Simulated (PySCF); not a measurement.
Gas-phase reaction: 3 B₂H₆ + 3 N₂H₂ ⇌ 2 borazine + 6 H₂

Energies from PySCF, thermal terms from the rigid-rotor harmonic-oscillator model, ideal gas at 1 bar. † marks an energy on the PBE0/def2-TZVP geometry and frequencies; other levels use their own. CCSD(T) freezes the core. 6-31G* has spherical d functions here. All species are closed-shell singlets. B3LYP is the form with VWN-RPA correlation. CCSD(T) isn't extrapolated to the basis-set limit. The harmonic model lacks anharmonicity and excited electronic states, which grow with temperature; levels with a mode under 35 cm⁻¹ are left out.

```json
[
 {"level": "B3LYP/6-31G*", "ΔE electronic, kJ": "-1631", "ΔH°(298 K), kJ": "-1685", "ΔS°(298 K), J/K": "6", "ΔG°(1400 K), kJ": "-1776"},
 {"level": "BLYP/def2-TZVP†", "ΔE electronic, kJ": "-1592", "ΔH°(298 K), kJ": "-1644", "ΔS°(298 K), J/K": "6", "ΔG°(1400 K), kJ": "-1732"},
 {"level": "CCSD(T)/def2-SVP†", "ΔE electronic, kJ": "-1660", "ΔH°(298 K), kJ": "-1712", "ΔS°(298 K), J/K": "6", "ΔG°(1400 K), kJ": "-1800"},
 {"level": "HF/6-31G*", "ΔE electronic, kJ": "-1696", "ΔH°(298 K), kJ": "-1764", "ΔS°(298 K), J/K": "7", "ΔG°(1400 K), kJ": "-1862"},
 {"level": "PBE/def2-SVP", "ΔE electronic, kJ": "-1630", "ΔH°(298 K), kJ": "-1671", "ΔS°(298 K), J/K": "2", "ΔG°(1400 K), kJ": "-1748"},
 {"level": "PBE0/def2-SVP†", "ΔE electronic, kJ": "-1673", "ΔH°(298 K), kJ": "-1725", "ΔS°(298 K), J/K": "6", "ΔG°(1400 K), kJ": "-1813"},
 {"level": "PBE0/def2-TZVP", "ΔE electronic, kJ": "-1611", "ΔH°(298 K), kJ": "-1662", "ΔS°(298 K), J/K": "6", "ΔG°(1400 K), kJ": "-1750"},
 {"level": "LDA/def2-TZVP†", "ΔE electronic, kJ": "-1661", "ΔH°(298 K), kJ": "-1713", "ΔS°(298 K), J/K": "6", "ΔG°(1400 K), kJ": "-1801"}
]
```
ΔH° is lowest at HF/6-31G* and highest at BLYP/def2-TZVP†. No reference value is set beside these.
